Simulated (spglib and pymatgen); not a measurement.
## BaCuTeF: one structure

A powder of BaCuTeF is tetragonal.

Simulated powder pattern, Cu Kα, λ = 1.54184 Å (kinematic, ideal powder, no thermal factors, no anomalous dispersion; the 18 strongest lines at most, above 1 %, up to 2θ = 90°):

| 2θ (°) | I/Imax (%) |
|---|---|
| 9.28 | 10 |
| 27.43 | 100 |
| 28.37 | 23 |
| 34.16 | 40 |
| 40.56 | 38 |
| 43.08 | 20 |
| 47.91 | 26 |
| 49.66 | 38 |
| 58.10 | 6.0 |
| 58.70 | 12 |
| 60.65 | 14 |
| 65.98 | 8.1 |
| 69.69 | 8.9 |
| 73.24 | 12 |
| 79.05 | 11 |
| 80.39 | 9.4 |
| 87.25 | 7.5 |
| 89.44 | 5.2 |

**Question.** Assign Miller indices and find the cell.

**Answer.** Centring P, a = 4.449 Å, b = 4.449 Å, c = 9.527 Å, α = 90.00°, β = 90.00°, γ = 90.00°. Lines: 9.28° (001), 27.43° (102), 28.37° (110), 34.16° (112), 40.56° (200), 43.08° (104), 47.91° (114), 49.66° (212), 58.10° (006), 58.70° (220), 60.65° (214), 65.98° (302), 69.69° (312), 73.24° (206), 79.05° (314), 80.39° (322), 87.25° (226), 89.44° (324). The structure behind the pattern has space group P4/nmm, origin choice 1 (No. 129); the lines alone need not fix it.

Coordinates from mp-13287 of the Materials Project (computed, not measured). (spglib and pymatgen; tolerance 0.01 Å.)
